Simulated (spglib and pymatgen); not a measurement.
# NaTiFeO4: one structure

```cif
data_Fe4Na4O16Ti4
_chemical_formula_sum 'Na4 Ti4 Fe4 O16'
_space_group_name_H-M_alt 'Pnma'
_space_group_IT_number 62
_space_group_name_Hall '-P 2ac 2n'
_cell_length_a 9.13530
_cell_length_b 2.97231
_cell_length_c 11.32801
_cell_angle_alpha 90.000
_cell_angle_beta 90.000
_cell_angle_gamma 90.000
loop_
_atom_site_label
_atom_site_type_symbol
_atom_site_symmetry_multiplicity
_atom_site_Wyckoff_symbol
_atom_site_fract_x
_atom_site_fract_y
_atom_site_fract_z
_atom_site_occupancy
Na1 Na 4 c 0.11111 0.25000 0.60971 1
Ti1 Ti 4 c 0.22492 0.75000 0.33982 1
Fe1 Fe 4 c 0.01665 0.25000 0.11796 1
O1 O 4 c 0.12470 0.75000 0.18963 1
O2 O 4 c 0.11711 0.25000 0.40613 1
O3 O 4 c 0.11489 0.25000 0.95969 1
O4 O 4 c 0.34993 0.25000 0.26984 1
```

**Question.** Treat the ions as point charges Na +1, Ti +4, Fe +3, O -2: what are the Madelung potentials and the lattice sum per formula unit?

**Answer.** Ewald energy -244.53 eV per NaTiFeO4 (-23594 kJ/mol). Potentials: Na (4c) -14.41 V, Ti (4c) -42.64 V, Fe (4c) -33.40 V, O (4c at 0.125, 0.750, 0.190) 25.50 V, O (4c at 0.117, 0.250, 0.406) 24.02 V, O (4c at 0.115, 0.250, 0.960) 26.79 V, O (4c at 0.350, 0.250, 0.270) 25.63 V (zero of potential: the cell average). This is the point-charge term alone, without repulsion, polarisation or covalency.

The structure is the DFT-relaxed one (GGA, GGA+U or r2SCAN) of Materials Project entry mp-648745. By spglib and pymatgen, symprec 0.01 Å.
